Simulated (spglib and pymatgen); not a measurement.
Space group P6/mmm (No. 191); a = b = 5.6340 Å, c = 4.6392 Å, α = β = 90.00°, γ = 120.00°

```json
[
 {"atom": "Eu", "site": "1a", "symmetry": "6/mmm", "x": "0.0000", "y": "0.0000", "z": "0.0000"},
 {"atom": "Ag", "site": "2c", "symmetry": "-6m2", "x": "0.3333", "y": "0.6667", "z": "0.0000"},
 {"atom": "Ag", "site": "3g", "symmetry": "mmm", "x": "0.5000", "y": "0.5000", "z": "0.5000"}
]
```

Question: List all atoms of the conventional cell.

Answer: 6 atoms, in fractional coordinates:

| atom | x | y | z |
|---|---|---|---|
| Eu | 0.0000 | 0.0000 | 0.0000 |
| Ag | 0.3333 | 0.6667 | 0.0000 |
| Ag | 0.6667 | 0.3333 | 0.0000 |
| Ag | 0.0000 | 0.5000 | 0.5000 |
| Ag | 0.5000 | 0.0000 | 0.5000 |
| Ag | 0.5000 | 0.5000 | 0.5000 |

Structure: Materials Project mp-542568, relaxed with DFT. Analysis: spglib and pymatgen, 0.01 Å.
